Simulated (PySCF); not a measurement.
Computed with B3LYP-D3(BJ)/def2-TZVP in PySCF 2.14.0. Isolated molecules, 0 K electronic values unless said otherwise. One relaxed conformer stands for a flexible species; it need not be the lowest. B3LYP has the VWN-RPA correlation part, as in Gaussian. 

Reference species (SMILES): `C/N=C/O` (N–C–O–H torsion 0°) (neutral, multiplicity 1).

The HOMO comes out as -7.43 eV. The HOMO–LUMO gap is 7.69 eV.

Changed species: `C(/CO)=N\[H]` (N–C–C–O torsion 0°, C–C–O–H torsion 0°).

Task: What does the change do to the HOMO and HOMO–LUMO gap?

Result: the HOMO falls by 0.15 eV, to -7.58 eV; the HOMO–LUMO gap falls by 0.82 eV, to 6.87 eV.
